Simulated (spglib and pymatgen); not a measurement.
Zr3AlCo8 structure problem

```yaml
crystal:
  lattice:
    - [2.42581, 1.40054, 7.93404]
    - [-2.42581, 1.40054, 7.93404]
    - [0.00000, -2.80108, 7.93404]
  atoms:
    - { symbol: Zr, position: [0.37600, 0.37600, 0.37600] }
    - { symbol: Zr, position: [0.99443, 0.99443, 0.99443] }
    - { symbol: Zr, position: [0.50430, 0.50430, 0.50430] }
    - { symbol: Al, position: [0.87373, 0.87373, 0.87373] }
    - { symbol: Co, position: [0.43580, 0.93770, 0.43580] }
    - { symbol: Co, position: [0.43580, 0.43580, 0.93770] }
    - { symbol: Co, position: [0.93770, 0.43580, 0.43580] }
    - { symbol: Co, position: [0.93670, 0.44270, 0.93670] }
    - { symbol: Co, position: [0.93670, 0.93670, 0.44270] }
    - { symbol: Co, position: [0.44270, 0.93670, 0.93670] }
    - { symbol: Co, position: [0.18807, 0.18807, 0.18807] }
    - { symbol: Co, position: [0.68773, 0.68773, 0.68773] }
```

Q: Compute the reciprocal basis b1, b2, b3 (a_i·b_j = 2π δ_ij).

A: rows in 1/Å:
```
 1.2951   0.7477   0.2640
-1.2951   0.7477   0.2640
 0.0000  -1.4954   0.2640
```

Zone volume 1.534 Å⁻³.

Q: Reduce the Γ-centred 6×6×6 Monkhorst–Pack mesh by symmetry and time reversal: how many points are left?

A: 32 of 216.

Coordinates from mp-1215811 of the Materials Project (computed, not measured). (spglib and pymatgen; tolerance 0.01 Å.)
